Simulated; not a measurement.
PBE against PBE0 for [C4H5Si]+, multiplicity 1. Each level is taken at its own relaxed geometries (where no basis is named, def2-TZVP; DFT functionals carry a dispersion term only where D3 is named).

The structure compared is the lowest at PBE0 among those that both levels reach and that pass the checks made (modes over 15 cm⁻¹, clear bonding, no singlet with degenerate open orbitals and, where defined, T1 under 0.022 for singlets or 0.03 for open shells and <S²> within 0.1 of the pure value). Its geometry at PBE0:

```xyz
10

C      0.5459    -0.9473    -0.6178
C     -0.6132    -1.3965    -0.2510
C     -1.1831    -0.0214    -0.2194
C     -0.3894     0.9941     0.2264
Si     1.3932     0.4400     0.3896
H     -1.1157    -2.3472    -0.1326
H     -2.1317     0.1369    -0.7299
H     -0.7069     2.0203     0.0575
H      2.3241     1.2963    -0.3591
H      1.8766    -0.1752     1.6363
```
Charge +1, spin multiplicity 1.

At PBE another end (bonds 3 C–C, 4 C–H, 2 C–Si, 1 H–Si; C1) lies 3.5 kcal/mol lower; it is left out because the other level gives no like end that passes the checks.

```json
[
 {"quantity": "shortest C–C bond (Å)", "PBE": "1.307", "PBE0": "1.296", "PBE − PBE0": "+0.011"},
 {"quantity": "longest C–C bond (Å)", "PBE": "1.496", "PBE0": "1.489", "PBE − PBE0": "+0.007"},
 {"quantity": "mean C–H bond (Å)", "PBE": "1.094", "PBE0": "1.086", "PBE − PBE0": "+0.008"},
 {"quantity": "mean C–Si bond (Å)", "PBE": "1.903", "PBE0": "1.893", "PBE − PBE0": "+0.010"},
 {"quantity": "mean Si–H bond (Å)", "PBE": "1.481", "PBE0": "1.471", "PBE − PBE0": "+0.010"},
 {"quantity": "highest mode (cm⁻¹)", "PBE": "3172", "PBE0": "3258", "PBE − PBE0": "-86"},
 {"quantity": "harmonic zero-point energy (kcal/mol)", "PBE": "41.79", "PBE0": "43.29", "PBE − PBE0": "-1.49"}
]
```

The ab initio and DFT runs are restricted. Only some starts were tried; other isomers or loose complexes may lie lower. Modes are matched by rank, not by symmetry. 

PBE0 is itself an approximate functional, so these are differences between two approximations. Differences are taken before rounding.
Bonds are judged by distance (1.2 times the sum of covalent radii, 1.32 for bridging hydrogen, 1.5 where pieces are held stiffly; atoms across a flat four-ring of two O, N, S or halogen bridges, and doubly bridged s-block atoms, are not joined).
